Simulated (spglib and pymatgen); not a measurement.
## Yb(As2Rh3)2 in P-6m2

```cif
data_As4Rh6Yb
_chemical_formula_sum 'Yb1 As4 Rh6'
_space_group_name_H-M_alt 'P-6m2'
_space_group_IT_number 187
_space_group_name_Hall 'P -6 2'
_cell_length_a 7.29182
_cell_length_b 7.29182
_cell_length_c 3.80897
_cell_angle_alpha 90.000
_cell_angle_beta 90.000
_cell_angle_gamma 120.000
loop_
_atom_site_label
_atom_site_type_symbol
_atom_site_symmetry_multiplicity
_atom_site_Wyckoff_symbol
_atom_site_fract_x
_atom_site_fract_y
_atom_site_fract_z
_atom_site_occupancy
Yb1 Yb 1 a 0.00000 0.00000 0.00000 1
As1 As 3 k 0.37653 0.18827 0.50000 1
As2 As 1 c 0.33333 0.66667 0.00000 1
Rh1 Rh 3 j 0.53495 0.06990 0.00000 1
Rh2 Rh 3 k 0.19899 0.39799 0.50000 1
```

What layers does a cut along (100) meet, and what is the surface unit cell?

Surface mesh 3.809 Å × 7.292 Å, angle 90.0°, area 27.77 Å². The stacking repeats (up to a lateral shift) every 6.315 Å. Layers (atoms within 0.1 Å grouped), per mesh:

```json
[
 {"layer": "1", "height (Å)": "0.00", "atoms": "As2", "gap to next (Å)": "0.75"},
 {"layer": "2", "height (Å)": "0.75", "atoms": "Rh", "gap to next (Å)": "0.44"},
 {"layer": "3", "height (Å)": "1.19", "atoms": "Yb", "gap to next (Å)": "1.26"},
 {"layer": "4", "height (Å)": "2.45", "atoms": "Rh2", "gap to next (Å)": "0.85"},
 {"layer": "5", "height (Å)": "3.29", "atoms": "As", "gap to next (Å)": "0.27"},
 {"layer": "6", "height (Å)": "3.57", "atoms": "As", "gap to next (Å)": "1.00"},
 {"layer": "7", "height (Å)": "4.57", "atoms": "Rh2", "gap to next (Å)": "0.42"},
 {"layer": "8", "height (Å)": "4.99", "atoms": "Rh", "gap to next (Å)": "1.32"}
]
```

The structure is the DFT-relaxed one (GGA, GGA+U or r2SCAN) of Materials Project entry mp-20082. (spglib and pymatgen; tolerance 0.01 Å.)
